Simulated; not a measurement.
C₂HF₄ (SMILES F[C](F)C(F)F), doublet, at a GFN2-xTB geometry; B3LYP/3-21G.

Input for the program:
Input for the program:
```yaml
crystal:
  periodic: [false, false, false]
  atoms:
    - {symbol: F, position_ang: [1.26069219, -1.28791003, -0.57139161]}
    - {symbol: C, position_ang: [0.71365251, -0.11696137, -0.25645719]}
    - {symbol: F, position_ang: [1.41803880, 0.50283064, 0.67697664]}
    - {symbol: C, position_ang: [-0.78105306, -0.04547881, -0.23700828]}
    - {symbol: F, position_ang: [-1.28149873, -0.15724681, 1.02186954]}
    - {symbol: F, position_ang: [-1.21787451, 1.14470405, -0.70291554]}
    - {symbol: H, position_ang: [-1.20981635, -0.84675939, -0.86005854]}
basis:
  gaussian:
    orbitals: 3-21G.json
hamiltonian:
  xc: b3lyp
magnetization: {spin_polarized: true, initial_magnetization: 1}
scf: {lower_state_search: off}
```
The basis file holds 3-21G in the JSON format of the Basis Set Exchange.

What the program printed (banner, timings and long lists left out):

```
Functional definition: B3LYP
these checks for a lower state are left out or cut short: stability, starts, cluster_reference, orbital_swaps, neighbouring_geometries, increment
617 factors; integrals over basis functions are off by at most 7.2e-4 eV
mean field evaluation 1: about -12882.7406 eV, gradient 2.3e1 eV
mean field evaluation 2: about -12881.4938 eV, gradient 3.2e1 eV
mean field evaluation 4: about -12884.2578 eV, gradient 1.0e0 eV
mean field evaluation 8: about -12884.3767 eV, gradient 5.4e-2 eV
mean field evaluation 16: about -12884.3767 eV, gradient 2.5e-5 eV
mean field -12884.37668342 eV, -473.4921097717 hartree, gradient 4.5e-6 eV, S^2 0.752141; 0 other end points of the search recorded, 0 dependent functions left out
reference -12884.37681429 eV, -473.4921145808 hartree; 25, 24 occupied and 31, 32 virtual orbitals, 617 factors
Total energy: -12884.37681429 eV, -473.4921145808 hartree
Checks for a lower state left out: stability, starts, cluster_reference, orbital_swaps, neighbouring_geometries, increment
```
